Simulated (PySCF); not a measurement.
B3LYP has the VWN-RPA correlation part, as in Gaussian. Delta-SCF ions had no search for a lower state. Excitations are Tamm–Dancoff values on a coarser integration grid. The basis has no diffuse functions, so Rydberg states are missing or too high.

**C$_{5}$H$_{8}$, SMILES `CC1=C(C)C1` (charge 0, multiplicity 1)**

Method: B3LYP-D3(BJ)/def2-TZVP in PySCF.

```
Quantity                                                        Value
-------------------------------------------  ------------------------
HOMO                                                         -6.28 eV
dipole moment                                                  0.93 D
LUMO                                                          0.70 eV
HOMO–LUMO gap                                                 6.98 eV
S1 excitation (TDA)                                           6.29 eV
S1 oscillator strength                                          0.007
brightest of the four lowest singlets (TDA)                   6.84 eV
T1 excitation (TDA)                                           4.42 eV
S1–T1 gap (TDA)                                               1.87 eV
vertical ionisation energy (Delta-SCF)                        8.60 eV
total energy                                             -195.3587 Ha
cost                                         roughly 2.8 core-minutes
```

Bond lengths (Å): C1–C2 1.473, C1–H6 1.091, C1–H7 1.094, C1–H8 1.094, C2–C3 1.289, C2–C5 1.506, C3–C4 1.473, C3–C5 1.506, C4–H9 1.094, C4–H10 1.094, C4–H11 1.091, C5–H12 1.092, C5–H13 1.092. Angles (°): C2–C1–H6 111.6, C2–C1–H7 110.6, C2–C1–H8 110.6, H6–C1–H7 108.5, H6–C1–H8 108.5, H7–C1–H8 106.9, C1–C2–C3 152.0, C1–C2–C5 143.3, C3–C2–C5 64.6, C2–C3–C4 152.0, C2–C3–C5 64.6, C4–C3–C5 143.3, C3–C4–H9 110.6, C3–C4–H10 110.6, C3–C4–H11 111.6, H9–C4–H10 106.9, H9–C4–H11 108.5, H10–C4–H11 108.5, C2–C5–C3 50.7, C2–C5–H12 119.8, C2–C5–H13 119.8, C3–C5–H12 119.8, C3–C5–H13 119.8, H12–C5–H13 113.2.
